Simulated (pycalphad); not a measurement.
Computed with pycalphad from the COST 507 light-alloy database (1999), at 1 atm. The database dates from 1999; later assessments differ in places, in temperatures and in the compounds included. Phase fractions are per mole of atoms.

Task: Give the equilibrium state of Mg-3.418Cu-6.122Zn (wt.%) at 610 K.

Result: hcp, fraction 0.952, with 0.01 Cu, 1.6 Zn wt.%; LAVES_C15, fraction 0.048, with 35.6 Cu, 48.5 Zn wt.%.

Task: Give the equilibrium state of Mg-3.418Cu-6.122Zn (wt.%) at 770 K.

Result: 
```
T = 770.00 K, P = 101325 Pa, N = 1 mol of atoms
G = -33341 J/mol, H = 13717 J/mol, S = 61.11 J/(mol K)  (SER reference)
chemical potentials (J/mol): Mg -32040, Cu -66450, Zn -66046
phase             fraction      x(Mg)      x(Cu)      x(Zn)
HCP_A3              0.8185     0.9923   0.000191     0.0076
LIQUID              0.1815     0.8250     0.0757     0.0993
```

Database names, with the compositions (at.%) that they take in these runs: LAVES_C15: Zn 36-42 Mg 33 Cu 25-30. HCP_A3 is hcp.
